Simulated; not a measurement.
# Preparing NaMoO3F (P2_1/m) as a host crystal, part 2 of 3

Before any defect goes in: NaMoO3F (P2_1/m) at rest, and how it screens a charge.

Plane-wave PAW DFT, PBEsol; relaxation of the host's cell and atoms; PAW set soft_1 (the session's first sound run).

So far: The structure; Host cell relaxation.

### Step 3. Dielectric tensors of the host

The response to a uniform electric field gives the electronic dielectric tensor.

This step: plane-wave PAW DFPT, PBEsol; dielectric tensors, Born charges and zone-centre modes of the host; PAW set soft_1.

File eps/input.yaml:

```yaml
crystal:
  lattice:
    - [6.5258719711, 0.0, -0.0405199606]
    - [0.0, 3.6839751058, 0.0]
    - [-2.4828408182, 0.0, 6.8140624964]
  atoms:
    - { symbol: Na, position: [0.9011135352, 0.25, 0.2940106692] }
    - { symbol: Na, position: [0.0988864648, 0.75, 0.7059893308] }
    - { symbol: Mo, position: [0.6059724162, 0.25, 0.7146946955] }
    - { symbol: Mo, position: [0.3940275838, 0.75, 0.2853053045] }
    - { symbol: O, position: [0.3583435165, 0.25, 0.7502875486] }
    - { symbol: O, position: [0.6416564835, 0.75, 0.2497124514] }
    - { symbol: O, position: [0.7890819227, 0.25, 0.948213954] }
    - { symbol: O, position: [0.2109180773, 0.75, 0.051786046] }
    - { symbol: O, position: [0.407389078, 0.25, 0.3708962621] }
    - { symbol: O, position: [0.592610922, 0.75, 0.6291037379] }
    - { symbol: F, position: [0.8639734964, 0.25, 0.6026930226] }
    - { symbol: F, position: [0.1360265036, 0.75, 0.3973069774] }
basis:
  ecutwfc: 420
hamiltonian:
  xc: pbesol
  pseudopotentials: { kind: paw, paw: { folder: soft_1 }, xc_functional: pbe }
kpoints:
  mp_grid: { grid: [4, 7, 4] }
scf:
  occupations: { method: fixed }
  max_iter: 100
phonons:
  method: dfpt
  dielectric: true
  rigid_motions: translations
```

The run is started by

```sh
$ dft run input.yaml --threads 4 --pin off --max-ram 15073MiB --backend cpu --events-out ev --progress --plain --runs-dir out
```

Numbers of over 12 decimals in the logs are rounded to 6 here.

Output:

```text
[...]
Crystal: 12 atoms, lattice volume = 163.447 Å³
Basis set: ecut = 420 eV, 3195 PW (Γ), exchange–correlation on 90×60×100 points (8 copies of the dense FFT grid, shifted against one another)
Bands: 60, of which v1, the nominal top of the filled ones, is band 48 counted from 1 (47 counted from 0)
Symmetry: 4 space group operations
k-points: 58 of 112 (irreducible under 1 space group operation, time reversal used)
[...]
SCF iter   1: F=—  HF=-17728.277729 eV  |F-HF|=—  |Δ(HF+E_count)|=         —  Δρ=1.50e-1  dr2=4.07e1  ethr=3.10e-3  ⟨swp⟩=4.0  Hψ=10629  notcnv=0  defer=377
[...]
SCF iter  18: F=-17718.620237 eV  HF=-17718.620237 eV  |F-HF|=2.18e-11  |Δ(HF+E_count)|=  4.73e-11  Δρ=8.73e-8  dr2=1.56e-11  ethr=1.00e-12  ⟨swp⟩=14.0  Hψ=20266  notcnv=0
SCF 1 converged in 18 iterations: F = -17718.620237 eV  dr2 = 1.56e-11
[...]
NSCF: frozen V_eff on 6 k-points
DFPT response loops at Γ: preconditioner auto → none (the input reference at scf.mixing.eps_inf says where Resta's filter doesn't serve); β = 0.50; Broyden in place of MSR1
── the response to a field inside a basis, on 4×8×4 k-points: an SCF that follows is theirs, and a resumed run solves both again ──
Bands: 49, of which v1, the nominal top of the filled ones, is band 48 counted from 1 (47 counted from 0)
k-points: 32 of 128
[...]
Eigensolver: Dense (32 Hₖ)
SCF iter   1: F=—  HF=-17718.452352 eV  |F-HF|=—  |Δ(HF+E_count)|=         —  Δρ=4.40e-4  dr2=8.88e-5  ethr=1.00e-1
[...]
SCF iter   6: F=-17718.452466 eV  HF=-17718.452466 eV  |F-HF|=5.02e-8  |Δ(HF+E_count)|=   2.25e-7  Δρ=3.91e-6  dr2=2.49e-8  ethr=2.68e-10
SCF 1 converged in 6 iterations: F = -17718.452466 eV  dr2 = 2.49e-8
[...]
SCF converged after 18 iterations
Free energy (F): -17718.620237 eV
[...]
Internal energy: -17718.620237 eV  (E = F + TS)
E sigma→0 (E₀):  -17718.620237 eV
Fermi energy:    3.729493 eV
[...]
--- Band table (eV; the first three rows and the last of 58) ---
[...]
[... further k-points left out ...]
--- Phonons (Γ-DFPT): 18 representative perturbations + reference, on 58 of 112 k-points (Σ response iterations 71) ---
  k mesh reduced under 1 symmetry operation, with k and −k counted as one. Each operation leaves every solved perturbation unchanged. A smaller set is not considered because the run solves the response to a homogeneous field
  ASR residual: 1.577e-3 → 0.000e0 eV/Å²; symmetrization residual: 1.525e-5 eV/Å²
  ASR residual per site (eV/Å²): 1.58e-3 1.58e-3 9.33e-5 9.33e-5 3.13e-5 3.13e-5 9.92e-4 9.92e-4 6.01e-5 6.01e-5 1.08e-4 1.08e-4
  Γ frequencies (cm⁻¹): 0.00 0.00 0.00 68.90 103.92 105.57 113.11 129.50 131.50 151.48 161.34 164.86 185.23 192.16 204.74 210.67 212.38 221.83 229.37 236.23 250.88 258.81 310.30 328.00 362.41 375.78 401.56 412.25 443.48 457.02 542.50 642.11 899.01 920.30 [...]
  ε∞ (high-frequency dielectric tensor):
        2.850569     0.000000     0.079038
        0.000000     4.257622     0.000000
        0.079038     0.000000     3.027354
  ε⁰ (static dielectric tensor: ions relaxed, cell fixed):
        8.614430    -0.000000     0.728024
       -0.000000    26.341046     0.000000
        0.728024     0.000000     5.775231
  ε⁰ − ε∞ (ionic part):
        5.763861    -0.000000     0.648986
       -0.000000    22.083424     0.000000
        0.648986     0.000000     2.747877
  softest optical mode at Γ: 68.90 cm⁻¹; the repairs (sum rule, projections) moved no ω² at Γ by more than (5.35 cm⁻¹)²
  Born effective charges Z* (e; rows j = field, columns β = displacement):
    site 0:
         1.53169    0.00000    0.12507
         0.00000    1.06061    0.00000
        -0.04175    0.00000    1.20431
    site 1:
         1.53169    0.00000    0.12507
         0.00000    1.06061    0.00000
        -0.04175    0.00000    1.20431
    site 2:
         3.72906    0.00000    0.14414
         0.00000    7.65294    0.00000
         0.26324    0.00000    3.92088
    site 3:
         3.72906    0.00000    0.14414
         0.00000    7.65294    0.00000
         0.26324    0.00000    3.92088
    site 4:
        -2.05448    0.00000    0.13158
         0.00000   -1.13436    0.00000
         0.34499    0.00000   -0.64188
    site 5:
        -2.05448    0.00000    0.13158
         0.00000   -1.13436    0.00000
         0.34499    0.00000   -0.64188
    site 6:
        -0.79272    0.00000   -0.57583
         0.00000   -0.69969    0.00000
        -0.72758    0.00000   -2.13766
    site 7:
        -0.79272    0.00000   -0.57583
         0.00000   -0.69969    0.00000
        -0.72758    0.00000   -2.13766
    site 8:
        -0.53097    0.00000   -0.05467
         0.00000   -5.80085    0.00000
        -0.07808    0.00000   -1.52393
    site 9:
        -0.53097    0.00000   -0.05467
         0.00000   -5.80085    0.00000
        -0.07808    0.00000   -1.52393
    site 10:
        -1.88257    0.00000    0.22971
[...]
site 11:
[...]
Z* charge neutrality: 6.500e-3 e pre-enforcement
  solved inside a basis spanned on kpoints, on 4×8×4 k-points, its susceptibility summed on 8×12×6: ε∞ is read to err by 1.8e-2, Z* by 3.1e-2 e (field_mesh: kpoints solves on kpoints); Z* is corrected for what the basis lacks
  optical modes at Γ without the LO–TO term, one row a degenerate level:
      ω (cm⁻¹)  modes    IR ((D/Å)²/amu)
[...]
optical modes at Γ + LO–TO along q̂ = [1.0000, 0.0000, 0.0000]:
      ω (cm⁻¹)  modes    IR ((D/Å)²/amu)
[...]
optical modes at Γ + LO–TO along q̂ = [0.0000, 1.0000, 0.0000]:
      ω (cm⁻¹)  modes    IR ((D/Å)²/amu)
[...]
optical modes at Γ + LO–TO along q̂ = [0.0000, 0.0000, 1.0000]:
      ω (cm⁻¹)  modes    IR ((D/Å)²/amu)
[...]
362.83      1             0.0548
        375.78      1             0.0000
        403.42      1             1.3861
        412.25      1             0.0000
        457.02      1             0.0000
        489.05      1            11.6829
        542.50      1            92.3148
        642.11      1             0.0000
        899.01      1             0.0000
        920.35      1            17.3157
        989.23      1             0.0000
       1002.14      1            23.4531
```

Elapsed: 8.4 min, on 4 threads of Arm Neoverse V1, shared host; peak memory 2.7 GiB; 33 min of CPU time.

In the SCF lines HF is the Harris–Foulkes energy and dr2 the Hartree energy of the density residual, in eV; the loop may stop once dr2 is under the threshold and the program's other checks hold. Hψ counts applications of the Hamiltonian.

Electronic dielectric tensor:

```
2.85 0.00 0.08
0.00 4.26 0.00
0.08 0.00 3.03
```

Static dielectric tensor:

```
 8.61  0.00  0.73
 0.00 26.34  0.00
 0.73  0.00  5.78
```

The principal values of the electronic dielectric tensor are 2.82, 3.06 and 4.26. The principal values of the static dielectric tensor are 5.60, 8.79 and 26.34.

### Step 4. Primitive cell on a dense mesh

A dense mesh gives the host's converged energy, against which the supercell's sampling is tested.

This step: plane-wave PAW DFT, PBEsol; single point of the host's primitive cell on a dense mesh; PAW set soft_1.

dense/input.yaml, as its differences from eps/input.yaml of step 3:

```diff
@@ -20,2 +20,3 @@
   ecutwfc: 420
+  xc_grid: 2
 hamiltonian:
@@ -24,9 +25,5 @@
 kpoints:
-  mp_grid: { grid: [4, 7, 4] }
+  mp_grid: { grid: [5, 7, 4] }
 scf:
-  occupations: { method: fixed }
-  max_iter: 100
-phonons:
-  method: dfpt
-  dielectric: true
-  rigid_motions: translations
+  occupations: { method: fermi_dirac, width: 0.01 }
+  max_iter: 80
```

Output:

```text
[...]
Crystal: 12 atoms, lattice volume = 163.447 Å³
Basis set: ecut = 420 eV, 3195 PW (Γ), exchange–correlation on 90×50×100 points (8 copies of the dense FFT grid, shifted against one another)
Bands: 60, of which v1, the nominal top of the filled ones, is band 48 counted from 1 (47 counted from 0)
Symmetry: 4 space group operations
[...]
k-points: 44 of 140
[...]
SCF iter   1: F=—  HF=-17728.278255 eV  |F-HF|=—  |Δ(HF+E_count)|=         —  Δρ=1.50e-1  dr2=4.07e1  ethr=3.10e-3  ⟨swp⟩=6.0  Hψ=8881  notcnv=0  defer=50
[...]
SCF iter  13: F=-17718.620196 eV  HF=-17718.620196 eV  |F-HF|=9.90e-9  |Δ(HF+E_count)|=   3.19e-8  Δρ=8.97e-6  dr2=1.42e-7  ethr=1.70e-10  ⟨swp⟩=1.4  Hψ=5966  notcnv=0
SCF 1 converged in 13 iterations: F = -17718.620196 eV  dr2 = 1.42e-7
[...]
SCF converged after 13 iterations
Free energy (F): -17718.620196 eV
[...]
Internal energy: -17718.620196 eV  (E = F + TS)
E sigma→0 (E₀):  -17718.620196 eV
Fermi energy:    5.355903 eV
[...]
```

The job ended after 8.4 s (4 threads; peak memory 0.69 GiB; 33 s of CPU time).

### Step 5. Self-consistent run

This step: plane-wave PAW DFT, PBEsol; single point of the defect-free supercell, a test of its k-points; PAW set soft_1.

System of this step: NaMoO3F (P2_1/m). Symmetry: P2_1/m, No. 11, monoclinic system. Conventional cell: a = 6.526 Å, b = 3.684 Å, c = 7.252 Å, α = 90.00°, β = 110.38°, γ = 90.00°. Nearest to Na lie 3 F at 2.33 to 2.35 Å and 3 O at 2.36 to 2.45 Å. Nearest to Mo lie 4 O at 1.70 to 1.94 Å and 1 F at 2.11 Å. O has 1 Mo at 1.72 Å and 2 Na at 2.45 Å nearest. Nearest to O lie 1 Mo at 1.70 Å and 1 Na at 2.36 Å. Nearest to O lie 2 Mo at 1.94 Å. Nearest to F lie 1 Mo at 2.11 Å and 3 Na at 2.33 to 2.35 Å. Farther neighbours and most contacts between anions are not listed.

File pristine.sampling/input.yaml:

```yaml
crystal:
  lattice:
    - [-2.4828408182, 3.6839751058, 6.8140624964]
    - [4.0430311529, 0.0, 6.7735425359]
    - [6.5258719711, 3.6839751058, -0.0405199606]
  atoms:
    - { symbol: Na, position: [0.321448567, 0.9725621022, 0.928551433] }
    - { symbol: Na, position: [0.821448567, 0.4725621022, 0.428551433] }
    - { symbol: Na, position: [0.178551433, 0.5274378978, 0.571448567] }
    - { symbol: Na, position: [0.678551433, 0.0274378978, 0.071448567] }
    - { symbol: Mo, position: [0.1793611397, 0.5353335558, 0.0706388603] }
    - { symbol: Mo, position: [0.6793611397, 0.0353335558, 0.5706388603] }
    - { symbol: Mo, position: [0.3206388603, 0.9646664442, 0.4293611397] }
    - { symbol: Mo, position: [0.8206388603, 0.4646664442, 0.9293611397] }
    - { symbol: O, position: [0.320972016, 0.4293155326, 0.929027984] }
    - { symbol: O, position: [0.820972016, 0.9293155326, 0.429027984] }
    - { symbol: O, position: [0.179027984, 0.0706844674, 0.570972016] }
    - { symbol: O, position: [0.679027984, 0.5706844674, 0.070972016] }
    - { symbol: O, position: [0.2045660157, 0.7436479383, 0.0454339843] }
    - { symbol: O, position: [0.7045660157, 0.2436479383, 0.5454339843] }
    - { symbol: O, position: [0.2954339843, 0.7563520617, 0.4545660157] }
    - { symbol: O, position: [0.7954339843, 0.2563520617, 0.9545660157] }
    - { symbol: O, position: [0.1067535921, 0.2641426701, 0.1432464079] }
    - { symbol: O, position: [0.6067535921, 0.7641426701, 0.6432464079] }
    - { symbol: O, position: [0.3932464079, 0.2358573299, 0.3567535921] }
    - { symbol: O, position: [0.8932464079, 0.7358573299, 0.8567535921] }
    - { symbol: F, position: [0.4943597631, 0.1083332595, 0.7556402369] }
    - { symbol: F, position: [0.9943597631, 0.6083332595, 0.2556402369] }
    - { symbol: F, position: [0.0056402369, 0.3916667405, 0.7443597631] }
    - { symbol: F, position: [0.5056402369, 0.8916667405, 0.2443597631] }
basis:
  ecutwfc: 420
  xc_grid: 2
hamiltonian:
  xc: pbesol
  pseudopotentials: { kind: paw, paw: { folder: soft_1 }, xc_functional: pbe }
kpoints:
  mp_grid: { grid: [1, 1, 1], shift: [0.25, 0.25, 0.25] }
scf:
  occupations: { method: fermi_dirac, width: 0.01 }
  max_iter: 80
```

Output:

```text
[...]
Crystal: 24 atoms, lattice volume = 326.895 Å³
Basis set: ecut = 420 eV, 6399 PW (Γ), exchange–correlation on 120×108×108 points (8 copies of the dense FFT grid, shifted against one another)
Bands: 120, of which v1, the nominal top of the filled ones, is band 96 counted from 1 (95 counted from 0)
Symmetry: 4 space group operations
k-points: 1
[...]
SCF iter   1: F=—  HF=-35456.525252 eV  |F-HF|=—  |Δ(HF+E_count)|=         —  Δρ=1.50e-1  dr2=8.14e1  ethr=3.10e-3  ⟨swp⟩=6.0  Hψ=397  notcnv=0  defer=12
[...]
SCF iter  13: F=-35437.223204 eV  HF=-35437.223204 eV  |F-HF|=2.32e-8  |Δ(HF+E_count)|=   9.28e-9  Δρ=9.36e-6  dr2=2.34e-7  ethr=1.70e-10  ⟨swp⟩=1.0  Hψ=288  notcnv=0
SCF 1 converged in 13 iterations: F = -35437.223204 eV  dr2 = 2.34e-7
[...]
SCF converged after 13 iterations
Free energy (F): -35437.223204 eV
[...]
Internal energy: -35437.223204 eV  (E = F + TS)
E sigma→0 (E₀):  -35437.223204 eV
Fermi energy:    5.308975 eV
[...]
```

It took 1.5 s on 4 threads; peak memory 0.55 GiB; 5.3 s of CPU time.

This step gave:

```yaml
energy_over_dense_mesh: 7.16e-4 eV/atom
```

(Continued in part 3 of 3.)

[Logs are printed without paths, hosts, clocks, repeated set-up lines and the standing remarks that a program may print on its own settings, such as how far it seeks lower states.]

[Hosts, paths, dates, database ids (printed as entryN), source tags and the programs' standing remarks are cut or masked in the printed files.]

[Runs of the host that timed out are not shown.]

[For some hosts the program warned that the k-mesh of the response run may be too coarse for force constants and the static dielectric constant; such warnings are not always shown.]
